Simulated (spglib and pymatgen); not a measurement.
## ZrIn$_{3}$ structure problem

This cell was written in a non-standard basis with a shifted origin.

```
CELL_PARAMETERS angstrom
     -2.16310    -2.16310    28.66002
     -4.32621     4.32621     0.00000
     -4.32621     0.00000    19.10668
ATOMIC_POSITIONS crystal
  In 0.73160 0.78885 0.74278
  In 0.48386 0.16498 0.49052
  In 0.98386 0.91498 0.99052
  In 0.98386 0.41498 0.99052
  In 0.48386 0.66498 0.49052
  In 0.23612 0.54111 0.23826
  Zr 0.24590 0.04600 0.22848
  Zr 0.72182 0.28396 0.75256
```

### Question
Find the space group, the conventional cell and the occupied Wyckoff positions.

### Answer
Tetragonal, point group 4/mmm, Pearson symbol tI16; the primitive cell holds 8 atoms. Sites, in one of the equivalent choices of origin:

Space group I4/mmm (No. 139); a = 4.326 Å, b = 4.326 Å, c = 19.107 Å, α = 90.00°, β = 90.00°, γ = 90.00°

```csv
atom,site,symmetry,x,y,z
Zr,4e,4mm,0.0000,0.0000,0.1190
In,4c,mmm.,0.0000,0.5000,0.0000
In,4d,-4m2,0.0000,0.5000,0.2500
In,4e,4mm,0.0000,0.0000,0.3761
```

Coordinates from mp-1078602 of the Materials Project (computed, not measured). By spglib and pymatgen, symprec 0.01 Å.
